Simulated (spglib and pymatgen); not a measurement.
Ba3Cr2O8: trigonal, a = 5.7629 Å, b = 5.7629 Å, c = 21.5157 Å, α = 90.00°, β = 90.00°, γ = 120.00°.

Q: Give the spacings of the planes (131) and (203) and the angle between them.

A: d(131) = 1.381 Å, d(203) = 2.357 Å, angle between normals 47.6°; both lie in the zone [9 -1 -6].

Q: Give the spacings of the planes (1 -2 3) and (213) and the angle between them.

A: d(1 -2 3) = 2.674 Å, d(213) = 1.824 Å, angle between normals 101.5°; both lie in the zone [-9 3 5].

Q: Give the spacings of the planes (3 -1 -1) and (1 -1 2) and the angle between them.

A: d(3 -1 -1) = 1.879 Å, d(1 -1 2) = 4.527 Å, angle between normals 49.7°; both lie in the zone [-3 -7 -2].

The structure is the DFT-relaxed one (GGA, GGA+U or r2SCAN) of Materials Project entry mp-18913. By spglib and pymatgen, symprec 0.01 Å.
